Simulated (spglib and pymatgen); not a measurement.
```cif
data_Ag4F24Ga4Rb4
_chemical_formula_sum 'Rb4 Ga4 Ag4 F24'
_space_group_name_H-M_alt 'Pnma'
_space_group_IT_number 62
_space_group_name_Hall '-P 2ac 2n'
_cell_length_a 7.25866
_cell_length_b 7.66434
_cell_length_c 10.60062
_cell_angle_alpha 90.000
_cell_angle_beta 90.000
_cell_angle_gamma 90.000
loop_
_atom_site_label
_atom_site_type_symbol
_atom_site_symmetry_multiplicity
_atom_site_Wyckoff_symbol
_atom_site_fract_x
_atom_site_fract_y
_atom_site_fract_z
_atom_site_occupancy
Rb1 Rb 4 c 0.01628 0.25000 0.63399 1
Ga1 Ga 4 a 0.00000 0.00000 0.00000 1
Ag1 Ag 4 c 0.21190 0.25000 0.25168 1
F1 F 8 d 0.28152 0.03469 0.40560 1
F2 F 4 c 0.05215 0.25000 0.99544 1
F3 F 8 d 0.14067 0.51730 0.15291 1
F4 F 4 c 0.45992 0.25000 0.15088 1
```

Task: How many optical modes are there at Γ, of which symmetry, and which show in IR and Raman spectra?

Result: Point group mmm, 36 atoms in the primitive cell, 108 modes. Γ = 14Ag + 10B1g + 14B2g + 10B3g + 13Au + 17B1u + 13B2u + 17B3u. Acoustic: B1u + B2u + B3u. IR active: 16B1u + 12B2u + 16B3u. Raman active: 14Ag + 10B1g + 14B2g + 10B3g. Silent: 13Au. (Labels as in phonopy's character tables, standard setting.)

The structure is the DFT-relaxed one (GGA, GGA+U or r2SCAN) of Materials Project entry mp-1209226. (spglib and pymatgen; tolerance 0.01 Å.)
